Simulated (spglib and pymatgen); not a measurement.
# LaIn₄Ni: a form to analyse

This cell was written in a non-standard basis with a shifted origin.

```
LaIn4Ni
1.0
    1.35999     9.23723    14.13751
    2.03158   -10.65603    -3.38485
    5.83414     4.29424    16.93678
In La Ni
8 2 2
Direct
  0.37763   0.27498   0.05677
  0.87763   0.27498   0.55677
  0.63832   0.27498   0.60631
  0.70371   0.27498   0.30677
  0.11694   0.27498   0.50723
  0.23740   0.27498   0.00723
  0.05155   0.27498   0.80677
  0.51786   0.27498   0.10631
  0.24520   0.27498   0.80677
  0.51006   0.27498   0.30677
  0.90161   0.27498   0.80677
  0.85365   0.27498   0.30677
```

Question: Reduce this cell to its standard setting and name the space group.

Answer: Orthorhombic, point group mmm, Pearson symbol oS24; the primitive cell holds 12 atoms. Sites, in one of the equivalent choices of origin:

Space group Cmcm (No. 63); a = 4.5109 Å, b = 16.9424 Å, c = 7.2310 Å, α = β = γ = 90.00°

| atom | site | symmetry | x | y | z |
|---|---|---|---|---|---|
| La | 4c | m2m | 0.0000 | 0.1176 | 0.7500 |
| In | 4b | 2/m.. | 0.0000 | 0.5000 | 0.0000 |
| In | 4c | m2m | 0.0000 | 0.0761 | 0.2500 |
| In | 8f | m.. | 0.0000 | 0.6898 | 0.0495 |
| Ni | 4c | m2m | 0.0000 | 0.2260 | 0.2500 |

Structure: Materials Project mp-20303, relaxed with DFT. (spglib and pymatgen; tolerance 0.01 Å.)
